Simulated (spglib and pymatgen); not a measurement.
Film: Lu2InPd2, P4/mbm (No. 127), a = b = 7.6450 Å, c = 3.5375 Å, α = β = γ = 90.00°.

Substrate: SrTiO3, Pm-3m (No. 221), a = b = c = 3.9127 Å, α = β = γ = 90.00°; face (110).

**Question.** Find a small coincidence cell for low-index faces of Lu2InPd2 on SrTiO3 (110), and its misfit.

**Answer.** One answer among several that fit: lattice matching after Zur and McGill, cells up to 250 Å², about 3 % in length and 1 % in angle, strain as put on the film; geometry alone, chemistry at the interface ignored.

```json
[
 {"film face": "(001)", "film meshes": "none", "substrate meshes": "–", "area (Å²)": "–", "side 1 (Å)": "–", "side 2 (Å)": "–", "angle (°)": "–", "strain 1 (%)": "–", "strain 2 (%)": "–"},
 {"film face": "(100)", "film meshes": "8", "substrate meshes": "10", "area (Å²)": "216.5", "side 1 (Å)": "7.83", "side 2 (Å)": "27.67", "angle (°)": "90.0", "strain 1 (%)": "+2.4", "strain 2 (%)": "-2.2"},
 {"film face": "(110)", "film meshes": "none", "substrate meshes": "–", "area (Å²)": "–", "side 1 (Å)": "–", "side 2 (Å)": "–", "angle (°)": "–", "strain 1 (%)": "–", "strain 2 (%)": "–"},
 {"film face": "(101)", "film meshes": "2", "substrate meshes": "6", "area (Å²)": "129.9", "side 1 (Å)": "7.83", "side 2 (Å)": "16.60", "angle (°)": "90.0", "strain 1 (%)": "+2.4", "strain 2 (%)": "-1.5"}
]
```

SrTiO3: Coordinates from mp-5229 of the Materials Project (computed, not measured).

Structure: Materials Project mp-12691, relaxed with DFT. By spglib and pymatgen, symprec 0.01 Å.
